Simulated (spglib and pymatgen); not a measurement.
**Ca(LuS2)2: one structure**

Space group Pnma (No. 62); a = 12.7360 Å, b = 3.8220 Å, c = 12.9314 Å, α = β = γ = 90.00°

| atom | site | symmetry | x | y | z |
|---|---|---|---|---|---|
| Ca | 4c | .m. | 0.1317 | 0.2500 | 0.0836 |
| Lu | 4c | .m. | 0.1064 | 0.7500 | 0.4168 |
| Lu | 4c | .m. | 0.3528 | 0.2500 | 0.2977 |
| S | 4c | .m. | 0.2176 | 0.7500 | 0.2390 |
| S | 4c | .m. | 0.2409 | 0.2500 | 0.4724 |
| S | 4c | .m. | 0.0314 | 0.2500 | 0.8806 |
| S | 4c | .m. | 0.4658 | 0.2500 | 0.1179 |

Question: List the spots of the zero-order Laue zone for the beam along [1 -1 0].

Answer: one of each Friedel pair, out to 0.55 1/Å (kinematic intensities, thin crystal, no double diffraction; above 0.5 % of the strongest):

```
hkl     g (1/Å)  d (Å)  I (%)
------  -------  -----  -----
111       0.284  3.522    4.6
1 1 -1    0.284  3.522    4.6
004       0.309  3.233     11
112       0.314  3.186    7.1
1 1 -2    0.314  3.186    7.1
113       0.358  2.790    1.3
1 1 -3    0.358  2.790    1.3
114       0.413  2.423    2.1
1 1 -4    0.413  2.423    2.1
006       0.464  2.155     58
115       0.473  2.112    100
1 1 -5    0.473  2.112    100
116       0.538  1.857     29
1 1 -6    0.538  1.857     29
221       0.552  1.812    1.0
2 2 -1    0.552  1.812    1.0
```

Coordinates from mp-505362 of the Materials Project (computed, not measured). Analysis: spglib and pymatgen, 0.01 Å.
